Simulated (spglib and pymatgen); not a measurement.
# Sr(PrSe₂)₂ structure problem

```
Sr(PrSe2)2
1.0
   -4.54950     4.54950     4.54558
    4.54950    -4.54950     4.54558
    4.54950     4.54950    -4.54558
Sr Pr Se
2 4 8
Cartesian
  4.54950   0.00000   2.27279
  0.00000   0.00000   4.54558
  3.39220  -2.27475   5.68198
  2.27475   1.15730  -1.13640
  1.15730   6.82426   1.13640
  2.27475   3.39220   3.40919
  1.58396   0.68534   1.74996
  5.23484   2.96555   2.79563
  2.96555   3.86417  -2.79563
 -0.68534   1.58396   7.34121
  1.58396   3.86417   0.52283
  5.23484   1.58396  -0.52283
  2.96555   0.68534   5.06842
 -0.68534   2.96555   4.02275
```

### Question
Give the reciprocal lattice vectors (with 2π) and the volume of the Brillouin zone.

### Answer
rows in 1/Å:
```
0.0000  0.6905  0.6911
0.6905  0.0000  0.6911
0.6905  0.6905  0.0000
```

Zone volume 0.6591 Å⁻³.

### Question
Reduce the Γ-centred 8×8×8 Monkhorst–Pack mesh by symmetry and time reversal: how many points are left?

### Answer
59 of 512.

The structure is the DFT-relaxed one (GGA, GGA+U or r2SCAN) of Materials Project entry mp-37859. By spglib and pymatgen, symprec 0.01 Å.
